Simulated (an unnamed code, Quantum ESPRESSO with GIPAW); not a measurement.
# 1H and 35Cl NMR of BaHClO, calculated

Aim: the magnetic shielding tensor of every site in BaHClO and the field gradients at its nuclei.

Calculated with Quantum ESPRESSO with GIPAW 8.0dev (patched build); DFT, PBEsol, plane-wave PAW (pslibrary 1.0.0 recipes), scalar-relativistic, GIPAW; a patched development version of the program.

## Step 1: Set-up

It takes space group Pnma (No. 62, orthorhombic). Conventional cell: a = 7.481 Å, b = 4.463 Å, c = 9.382 Å, α = 90.00°, β = 90.00°, γ = 90.00°. Ba has 3 O at 2.59 to 2.67 Å and 3 H at 2.87 to 3.00 Å and 5 Cl at 3.29 to 3.41 Å nearest. Nearest to Cl lie 3 H at 2.81 to 2.95 Å and 5 Ba at 3.29 to 3.41 Å. O has 1 H at 0.98 Å and 3 Ba at 2.59 to 2.67 Å nearest. H has 1 O at 0.98 Å and 3 Cl at 2.81 to 2.95 Å and 3 Ba at 2.87 to 3.00 Å nearest. Farther neighbours and most contacts between anions are not listed.

Coordinates:

```cif
data_structure
_symmetry_space_group_name_H-M 'P 1'
_symmetry_Int_Tables_number 1
_cell_length_a 7.4810
_cell_length_b 4.4631
_cell_length_c 9.3815
_cell_angle_alpha 90.000
_cell_angle_beta 90.000
_cell_angle_gamma 90.000
_cell_volume 313.23
loop_
_atom_site_label
_atom_site_type_symbol
_atom_site_fract_x
_atom_site_fract_y
_atom_site_fract_z
_atom_site_occupancy
Ba1 Ba 0.80811 0.75000 0.89315 1
Ba2 Ba 0.19189 0.25000 0.10685 1
Ba3 Ba 0.30811 0.75000 0.60685 1
Ba4 Ba 0.69189 0.25000 0.39315 1
Cl5 Cl 0.02828 0.75000 0.33562 1
Cl6 Cl 0.97172 0.25000 0.66438 1
Cl7 Cl 0.47172 0.25000 0.83562 1
Cl8 Cl 0.52828 0.75000 0.16438 1
O9 O 0.35391 0.25000 0.45414 1
O10 O 0.14609 0.75000 0.95414 1
O11 O 0.85391 0.25000 0.04586 1
O12 O 0.64609 0.75000 0.54586 1
H13 H 0.27181 0.75000 0.92526 1
H14 H 0.72819 0.25000 0.07474 1
H15 H 0.22819 0.25000 0.42526 1
H16 H 0.77181 0.75000 0.57474 1
```

The cell is a computed entry of the Materials Project; it need not be the form that is stable at ambient conditions.

This structure had its atoms relaxed beforehand (DFT, PBEsol, plane-wave PAW (pslibrary 1.0.0 recipes), Quantum ESPRESSO with GIPAW), starting from the database entry, since shieldings follow bond lengths closely.

## Step 2: The SCF step

First the ground state. The response equations take the occupied wavefunctions as exact, so conv_thr is set much tighter than for an energy. No empty states are asked for: the response is solved without them. The mesh has a spacing of 0.36 Å⁻¹ at most. The PAW files were made with ld1.x from the pslibrary 1.0.0 recipes, with GIPAW reconstruction switched on.

scf.in reads:

```
&control
  calculation = 'scf'
  prefix = 'x'
  outdir = './tmp/'
  pseudo_dir = './'
/
&system
  ibrav = 0
  nat = 16
  ntyp = 4
  ecutwfc = 55
  ecutrho = 330
  nbnd = 48
/
&electrons
  conv_thr = 1.0d-10
  mixing_beta = 0.7
  electron_maxstep = 100
/
ATOMIC_SPECIES
  Ba 137.327 Ba.pbesol-spn-kjpaw_psl.1.0.0-gipaw.UPF
  Cl 35.450 Cl.pbesol-n-kjpaw_psl.1.0.0-gipaw.UPF
  O 15.999 O.pbesol-n-kjpaw_psl.1.0.0-gipaw.UPF
  H 1.008 H.pbesol-kjpaw_psl.1.0.0-gipaw.UPF
CELL_PARAMETERS angstrom
  7.48101400 0.00000000 0.00000000
  0.00000000 4.46309200 0.00000000
  0.00000000 0.00000000 9.38150300
ATOMIC_POSITIONS crystal
  Ba 0.80811435 0.75000000 0.89315206
  Ba 0.19188565 0.25000000 0.10684794
  Ba 0.30811435 0.75000000 0.60684794
  Ba 0.69188565 0.25000000 0.39315206
  Cl 0.02828146 0.75000000 0.33562445
  Cl 0.97171854 0.25000000 0.66437555
  Cl 0.47171854 0.25000000 0.83562445
  Cl 0.52828146 0.75000000 0.16437555
  O 0.35391416 0.25000000 0.45414019
  O 0.14608584 0.75000000 0.95414019
  O 0.85391416 0.25000000 0.04585981
  O 0.64608584 0.75000000 0.54585981
  H 0.27180971 0.75000000 0.92526344
  H 0.72819029 0.25000000 0.07473656
  H 0.22819029 0.25000000 0.42526344
  H 0.77180971 0.75000000 0.57473656
K_POINTS automatic
  3 4 2 1 1 1
```

The run is started by

```
> mpirun -np 4 pw.x -nk 4 -in scf.in > scf.out
```

The program printed:

```text
[...]
as large as its charge; the limit is 4.5
     Functions over the limit replaced by smooth ones with the moment of the charge, as mend_augmentation asks: 4
     This moves results (see INPUT_PW). Waves and levels in the save fit builds from 8.0dev_s219 on
     using ibrav=0 with symmetry is DISCOURAGED, use correct ibrav instead

     bravais-lattice index     =            0
     lattice parameter (alat)  =      14.1371  a.u.
     unit-cell volume          =    2113.8070 (a.u.)^3
     number of atoms/cell      =           16
     number of atomic types    =            4
     number of electrons       =        96.00
     number of Kohn-Sham states=           48
     kinetic-energy cutoff     =      55.0000  Ry
     charge density cutoff     =     330.0000  Ry
     scf convergence threshold =      1.0E-10
     mixing beta               =       0.7000
     number of iterations used =            8  plain     mixing
     Exchange-correlation= SLA-PW-PSX-PSC
                           (   1   4  10   8   0   0   0)
[...]
Ba               10.00   137.32700     Ba( 1.00)
     Cl                7.00    35.45000     Cl( 1.00)
     O                 6.00    15.99900     O ( 1.00)
     H                 1.00     1.00800     H ( 1.00)

      8 Sym. Ops., with inversion, found ( 6 have fractional translation)
[...]
number of k points=     4
[...]
Dense  grid:   214035 G-vectors     FFT dimensions: (  90,  50, 108)

     Smooth grid:   116403 G-vectors     FFT dimensions: (  72,  40,  90)

     Check: negative core charge=   -0.000002

     Initial potential from superposition of free atoms

     starting charge      95.9372, renormalised to      96.0000
     Starting wfcs are   56 randomized atomic wfcs

     Self-consistent Calculation

     iteration #  1     ecut=    55.00 Ry     beta= 0.70
     Davidson diagonalization with overlap
     ethr =  1.00E-02,  avg # of iterations =  2.0

     total energy              =   -2199.70402436 Ry
     estimated scf accuracy    <       3.17825520 Ry

     iteration #  2     ecut=    55.00 Ry     beta= 0.70
     Davidson diagonalization with overlap
     ethr =  3.31E-03,  avg # of iterations =  6.5

     total energy              =   -2200.28950145 Ry
     estimated scf accuracy    <       8.25587939 Ry

     iteration #  3     ecut=    55.00 Ry     beta= 0.70
     Davidson diagonalization with overlap
     ethr =  3.31E-03,  avg # of iterations =  5.2

     total energy              =   -2201.66909982 Ry
     estimated scf accuracy    <       0.10477554 Ry

[...]
total energy              =   -2201.75360768 Ry
[...]
iteration # 24     ecut=    55.00 Ry     beta= 0.70
     Davidson diagonalization with overlap
     ethr =  3.88E-13,  avg # of iterations =  1.8

     total energy              =   -2201.75360768 Ry
     estimated scf accuracy    <          3.1E-10 Ry

     iteration # 25     ecut=    55.00 Ry     beta= 0.70
     Davidson diagonalization with overlap
     ethr =  3.25E-13,  avg # of iterations =  2.0

     End of self-consistent calculation
     [one-electron energies left out]

!    total energy              =   -2201.75360768 Ry
     total all-electron energy =    -69352.626126 Ry
     estimated scf accuracy    <          1.9E-11 Ry

     The total energy is the sum of the following terms:
     one-electron contribution =     -92.84599514 Ry
     hartree contribution      =      96.46595344 Ry
     xc contribution           =    -156.21331954 Ry
     ewald contribution        =    -361.48874096 Ry
     one-center paw contrib.   =   -1687.67150548 Ry

     convergence has been achieved in  25 iterations
[...]
JOB DONE.
```

Wall time 1.7 min (4 MPI ranks of Arm Neoverse V1, shared host); peak memory 1.7 GiB; 6.9 min of CPU time.

It converged in 25 cycles to an estimated accuracy of 2e-11 Ry, on 4 irreducible k-points.

## Step 3: Magnetic response

A uniform field breaks periodicity, so gipaw.x applies it as a wave of small q and takes the limit. It solves for the first-order states, builds the induced current and gets the field at each nucleus by Biot–Savart; the PAW spheres add what the smooth waves miss near the nuclei. pawproj makes the reconstruction use the PAW data sets' own projectors.

nmr.in reads:

```
&inputgipaw
  job = 'nmr'
  prefix = 'x'
  tmp_dir = './tmp/'
  restart_mode = 'from_scratch'
  verbosity = 'low'
  q_gipaw = 0.01
  spline_ps = .true.
  conv_threshold = 1.0d-11
  use_nmr_macroscopic_shape = .false.
  pawproj(1) = .true.
  pawproj(2) = .true.
  pawproj(3) = .true.
  pawproj(4) = .true.
/
```

The run is started by

```
> mpirun -np 4 gipaw.x -in nmr.in > nmr.out
```

The program printed:

```text
[banner, memory and clock lines left out]
[a note of our patched build left out]

     Parallelizing q-star over 1 images

     IMPORTANT: XC functional enforced from input :
     Exchange-correlation= PBESOL
                           (   1   4  10   8   0   0   0)
     Any further DFT definition will be discarded
     Please, verify this is what you really want

     In Ba.pbesol-spn-kjpaw_psl.1.0.0-gipaw.UPF the largest augmentation function (projectors 4 and 5, L = 2) is 20.3 times
     as large as its charge; the limit is 4.5
     Functions over the limit replaced by smooth ones with the moment of the charge, as in the saved run: 4

     Check: negative core charge=   -0.000002
[...]
projs nearly linearly dependent: l=0  n1,n2= 1, 2  s=  0.99040722
[...]
projs nearly linearly dependent: l=0  n1,n2= 1, 2  s=  0.99970544
[...]
alpha_pv=     49.5866 eV

     spline_ps is .false., expect some extrapolation errors

     q-space interpolation up to    66.00 Rydberg

     GIPAW job: nmr
     NMR macroscopic correction: no
[...]
Computing the magnetic susceptibility     isolve=0    ethr=  0.1000E-10
     Starting from scratch
     k-point #    1 of     4      pool #  1    cpu time:       2.8
[...]
End of magnetic susceptibility calculation

     f-sum rule (1st term):
          -107.7567          0.0000          0.0000
             0.0000       -107.6508          0.0000
             0.0000          0.0000       -107.6501

     f-sum rule (2nd term):
             0.0039          0.0000          0.0000
             0.0000         -0.0928          0.0000
             0.0000          0.0000         -0.1026

     f-sum rule (should be  -107.7549):
          -107.7529          0.0000          0.0000
             0.0000       -107.7437          0.0000
             0.0000          0.0000       -107.7527

[... susceptibilities left out ...]
     Contributions to the NMR chemical shifts: -------------------------------

     Macroscopic shape contribution in ppm:                    0.00
             0.0000          0.0000          0.0000
             0.0000          0.0000          0.0000
             0.0000          0.0000          0.0000

     Core contribution in ppm:

     Atom  1  Ba  pos: (  0.808114  0.447442  1.120050)  core sigma:        6128.20
     Atom  2  Ba  pos: (  0.191886  0.149147  0.133992)  core sigma:        6128.20
     Atom  3  Ba  pos: (  0.308114  0.447442  0.761013)  core sigma:        6128.20
     Atom  4  Ba  pos: (  0.691886  0.149147  0.493029)  core sigma:        6128.20
     Atom  5  Cl  pos: (  0.028281  0.447442  0.420887)  core sigma:        1049.87
     Atom  6  Cl  pos: (  0.971719  0.149147  0.833155)  core sigma:        1049.87
     Atom  7  Cl  pos: (  0.471719  0.149147  1.047908)  core sigma:        1049.87
     Atom  8  Cl  pos: (  0.528281  0.447442  0.206134)  core sigma:        1049.87
     Atom  9  O   pos: (  0.353914  0.149147  0.569511)  core sigma:         270.50
     Atom 10  O   pos: (  0.146086  0.447442  1.196532)  core sigma:         270.50
     Atom 11  O   pos: (  0.853914  0.149147  0.057510)  core sigma:         270.50
     Atom 12  O   pos: (  0.646086  0.447442  0.684531)  core sigma:         270.50
     Atom 13  H   pos: (  0.271810  0.447442  1.160319)  core sigma:           0.00
     Atom 14  H   pos: (  0.728190  0.149147  0.093723)  core sigma:           0.00
     Atom 15  H   pos: (  0.228190  0.149147  0.533298)  core sigma:           0.00
     Atom 16  H   pos: (  0.771810  0.447442  0.720744)  core sigma:           0.00

     Bare contribution in ppm:

     Atom  1  Ba  pos: (  0.808114  0.447442  1.120050)  bare sigma:          97.58
[...]
Atom  2  Ba  pos: (  0.191886  0.149147  0.133992)  bare sigma:          97.58
[...]
Atom  3  Ba  pos: (  0.308114  0.447442  0.761013)  bare sigma:          97.58
[...]
Atom  4  Ba  pos: (  0.691886  0.149147  0.493029)  bare sigma:          97.58
[...]
Atom  5  Cl  pos: (  0.028281  0.447442  0.420887)  bare sigma:          67.29
[...]
Atom  6  Cl  pos: (  0.971719  0.149147  0.833155)  bare sigma:          67.29
[...]
Atom  7  Cl  pos: (  0.471719  0.149147  1.047908)  bare sigma:          67.29
[...]
Atom  8  Cl  pos: (  0.528281  0.447442  0.206134)  bare sigma:          67.29
[...]
Atom  9  O   pos: (  0.353914  0.149147  0.569511)  bare sigma:          12.59
[...]
Atom 10  O   pos: (  0.146086  0.447442  1.196532)  bare sigma:          12.59
[...]
Atom 11  O   pos: (  0.853914  0.149147  0.057510)  bare sigma:          12.59
[...]
Atom 12  O   pos: (  0.646086  0.447442  0.684531)  bare sigma:          12.59
[...]
Atom 13  H   pos: (  0.271810  0.447442  1.160319)  bare sigma:          17.84
[...]
Atom 14  H   pos: (  0.728190  0.149147  0.093723)  bare sigma:          17.84
[...]
Atom 15  H   pos: (  0.228190  0.149147  0.533298)  bare sigma:          17.84
[...]
Atom  1  Ba  pos: (  0.808114  0.447442  1.120050)  para_oo sigma:          -5.46
[...]
Atom  2  Ba  pos: (  0.191886  0.149147  0.133992)  para_oo sigma:          -5.46
[...]
Atom  3  Ba  pos: (  0.308114  0.447442  0.761013)  para_oo sigma:          -5.46
[...]
Atom  4  Ba  pos: (  0.691886  0.149147  0.493029)  para_oo sigma:          -5.46
[...]
Atom  5  Cl  pos: (  0.028281  0.447442  0.420887)  para_oo sigma:           0.87
[...]
Atom  6  Cl  pos: (  0.971719  0.149147  0.833155)  para_oo sigma:           0.87
[...]
Atom  7  Cl  pos: (  0.471719  0.149147  1.047908)  para_oo sigma:           0.87
[...]
Atom  8  Cl  pos: (  0.528281  0.447442  0.206134)  para_oo sigma:           0.87
[...]
Atom  9  O   pos: (  0.353914  0.149147  0.569511)  para_oo sigma:           0.70
[...]
Atom 10  O   pos: (  0.146086  0.447442  1.196532)  para_oo sigma:           0.70
[...]
Atom 11  O   pos: (  0.853914  0.149147  0.057510)  para_oo sigma:           0.70
[...]
Atom 12  O   pos: (  0.646086  0.447442  0.684531)  para_oo sigma:           0.70
[...]
Atom 13  H   pos: (  0.271810  0.447442  1.160319)  para_oo sigma:           0.00
[...]
Atom 14  H   pos: (  0.728190  0.149147  0.093723)  para_oo sigma:           0.00
[...]
Atom 15  H   pos: (  0.228190  0.149147  0.533298)  para_oo sigma:           0.00
[...]
Atom 16  H   pos: (  0.771810  0.447442  0.720744)  para_oo sigma:           0.00
[...]
Paramagnetic US L_R Q_R contribution in ppm:

     Atom  1  Ba  pos: (  0.808114  0.447442  1.120050)  para_lq sigma:        2458.77
[...]
Atom  2  Ba  pos: (  0.191886  0.149147  0.133992)  para_lq sigma:        2458.77
[...]
Atom  3  Ba  pos: (  0.308114  0.447442  0.761013)  para_lq sigma:        2458.77
[...]
Atom  4  Ba  pos: (  0.691886  0.149147  0.493029)  para_lq sigma:        2458.77
[...]
Atom  5  Cl  pos: (  0.028281  0.447442  0.420887)  para_lq sigma:         162.22
[...]
Atom  6  Cl  pos: (  0.971719  0.149147  0.833155)  para_lq sigma:         162.22
[...]
Atom  7  Cl  pos: (  0.471719  0.149147  1.047908)  para_lq sigma:         162.22
[...]
Atom  8  Cl  pos: (  0.528281  0.447442  0.206134)  para_lq sigma:         162.22
[...]
Atom  9  O   pos: (  0.353914  0.149147  0.569511)  para_lq sigma:        -211.24
[...]
Atom 10  O   pos: (  0.146086  0.447442  1.196532)  para_lq sigma:        -211.24
[...]
Atom 11  O   pos: (  0.853914  0.149147  0.057510)  para_lq sigma:        -211.24
[...]
Atom 12  O   pos: (  0.646086  0.447442  0.684531)  para_lq sigma:        -211.24
[...]
Atom 13  H   pos: (  0.271810  0.447442  1.160319)  para_lq sigma:           0.00
[...]
Atom 14  H   pos: (  0.728190  0.149147  0.093723)  para_lq sigma:           0.00
[...]
Atom 15  H   pos: (  0.228190  0.149147  0.533298)  para_lq sigma:           0.00
[...]
Atom 16  H   pos: (  0.771810  0.447442  0.720744)  para_lq sigma:           0.00
[...]
Total NMR chemical shifts in ppm: ---------------------------------------
     (adopting the Simpson convention for anisotropy and asymmetry)-----------

     Atom  1  Ba  pos: (  0.808114  0.447442  1.120050)  Total sigma:        5024.00
          4962.9139          0.0000         -8.1304
             0.0000       5126.5957         -0.0000
           -29.8874          0.0000       4982.4844

     Ba      1    anisotropy:    153.90    eta:    0.4168
[...]
Atom  2  Ba  pos: (  0.191886  0.149147  0.133992)  Total sigma:        5024.00
[... its tensor is left out ...]
     Atom  3  Ba  pos: (  0.308114  0.447442  0.761013)  Total sigma:        5024.00
[... its tensor is left out ...]
     Atom  4  Ba  pos: (  0.691886  0.149147  0.493029)  Total sigma:        5024.00
[... its tensor is left out ...]
     Atom  5  Cl  pos: (  0.028281  0.447442  0.420887)  Total sigma:         780.13
           774.0866          0.0000        -22.6026
             0.0000        784.0044          0.0000
           -20.6497         -0.0000        782.2924

     Cl      5    anisotropy:    -35.93    eta:    0.6763
[...]
Atom  6  Cl  pos: (  0.971719  0.149147  0.833155)  Total sigma:         780.13
[... its tensor is left out ...]
     Atom  7  Cl  pos: (  0.471719  0.149147  1.047908)  Total sigma:         780.13
[... its tensor is left out ...]
     Atom  8  Cl  pos: (  0.528281  0.447442  0.206134)  Total sigma:         780.13
[... its tensor is left out ...]
     Atom  9  O   pos: (  0.353914  0.149147  0.569511)  Total sigma:          58.82
            -2.5394         -0.0000        -43.5100
            -0.0000        119.9492         -0.0000
           -80.3711         -0.0000         59.0624

     O       9    anisotropy:   -149.61    eta:    0.2257
[...]
Atom 10  O   pos: (  0.146086  0.447442  1.196532)  Total sigma:          58.82
[... its tensor is left out ...]
     Atom 11  O   pos: (  0.853914  0.149147  0.057510)  Total sigma:          58.82
[... its tensor is left out ...]
     Atom 12  O   pos: (  0.646086  0.447442  0.684531)  Total sigma:          58.82
[... its tensor is left out ...]
     Atom 13  H   pos: (  0.271810  0.447442  1.160319)  Total sigma:          18.87
            23.2045          0.0000         -2.3131
            -0.0000         16.7444          0.0000
            -0.7076          0.0000         16.6678

     H      13    anisotropy:      7.00    eta:    0.0876
[...]
Atom 14  H   pos: (  0.728190  0.149147  0.093723)  Total sigma:          18.87
[... its tensor is left out ...]
     Atom 15  H   pos: (  0.228190  0.149147  0.533298)  Total sigma:          18.87
[... its tensor is left out ...]
     Atom 16  H   pos: (  0.771810  0.447442  0.720744)  Total sigma:          18.87
[... its tensor is left out ...]
```

Wall time 11 min (4 MPI ranks); peak memory 1.1 GiB.

The f-sum rule is met to 0.011 of 107.8 (0.01 %). Converged shieldings require that this miss be small, but a small miss does not prove them. This build smooths some augmentation functions of the files as it reads them, which, it says, moves results; by how much was not measured here.

From the symmetric part of each tensor, with principal values σ11 ≤ σ22 ≤ σ33: σ_iso is their mean, the span is σ33 − σ11 and the skew 3(σ_iso − σ22)/span. (gipaw.x prints an anisotropy in another convention.)

```
site  atom no.  atoms in cell  σ_iso (ppm)  span (ppm)   skew
  Ba         1              4         5024         175   0.51
  Cl         5              4        780.1        44.0  -0.26
   O         9              4         58.8       160.9  -0.72
   H        13              4        18.87        7.20   0.89
```

The macroscopic shape term is switched off. For a spherical sample the valence susceptibility of this run would add about 10 ppm to every site, a rough estimate, since the susceptibility converges slowly and lacks part of the PAW terms. Differences within the crystal don't depend on it, but shieldings of different compounds can't be compared to better than a few ppm without it.

In this run the largest span among the lighter atoms is that of O (site symmetry m), with principal values -40.9, 97.4 and 119.9 ppm. On H the most shielded direction lies 4° off its short bond to O.

How the isotropic values are made up (ppm). The core part is that of the free atom's core; bare is the current of the smooth valence states; the last two are what the PAW spheres add to the diamagnetic and the paramagnetic current:

```
site    core  bare  reconstruction, dia  reconstruction, para
  Ba  6128.2  97.6                -38.4               -1163.4
  Cl  1049.9  67.3                 -8.0                -329.1
   O   270.5  12.6                 17.6                -241.8
   H     0.0  17.8                  1.0                   0.0
```

(Continued in part 2 of 2.)

[Banner, clock, file and message-heading lines were taken out of the pw.x and gipaw.x logs.]

[Logs are printed without paths, hosts, clocks, repeated set-up lines and the standing remarks that a program may print on its own settings, such as how far it seeks lower states.]

[Hosts, paths, dates, database ids (printed as entryN), source tags and the programs' standing remarks are cut or masked in the printed files.]

[Where no reference line passes its bar on scatter, no shift is given, so a measured shift of this compound may stand uncompared.]
